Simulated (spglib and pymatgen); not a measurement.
## Y₄ZnGa₃ structure problem

This cell was written in a non-standard basis with a shifted origin.

```xyz
8
Lattice="2.9315 0.9995 2.9757 -4.4109 -5.0915 9.1554 -16.6561 -20.2562 20.1132" Properties=species:S:1:pos:R:3 pbc="T T T"
Ga    -3.1603    -5.5856     8.6024
Ga   -11.3505   -14.6954    19.7311
Ga   -14.3830   -19.3076    24.2678
Y      0.9543    -1.0572     6.1276
Y    -14.8485   -18.2860    21.2835
Y    -10.0345   -12.6939    17.7623
Y     -1.8443    -3.5840     6.6336
Zn   -13.5194   -16.2647    19.2952
```

Task: Reduce this cell to its standard setting and name the space group.

Result: Orthorhombic, point group mm2, Pearson symbol oI16; the primitive cell holds 8 atoms. Sites, in one of the equivalent choices of origin:

Space group Imm2 (No. 44); a = 4.101 Å, b = 4.295 Å, c = 21.944 Å, α = 90.00°, β = 90.00°, γ = 90.00°

```json
[
 {"atom": "Y", "site": "2b", "symmetry": "mm2", "x": "0.0000", "y": "0.5000", "z": "0.3202"},
 {"atom": "Y", "site": "2a", "symmetry": "mm2", "x": "0.0000", "y": "0.0000", "z": "0.0712"},
 {"atom": "Y", "site": "2a", "symmetry": "mm2", "x": "0.0000", "y": "0.0000", "z": "0.6797"},
 {"atom": "Y", "site": "2b", "symmetry": "mm2", "x": "0.5000", "y": "0.0000", "z": "0.4281"},
 {"atom": "Zn", "site": "2b", "symmetry": "mm2", "x": "0.0000", "y": "0.5000", "z": "0.4629"},
 {"atom": "Ga", "site": "2a", "symmetry": "mm2", "x": "0.0000", "y": "0.0000", "z": "0.2128"},
 {"atom": "Ga", "site": "2a", "symmetry": "mm2", "x": "0.0000", "y": "0.0000", "z": "0.5384"},
 {"atom": "Ga", "site": "2b", "symmetry": "mm2", "x": "0.5000", "y": "0.0000", "z": "0.2868"}
]
```

Coordinates from mp-1216077 of the Materials Project (computed, not measured). By spglib and pymatgen, symprec 0.01 Å.
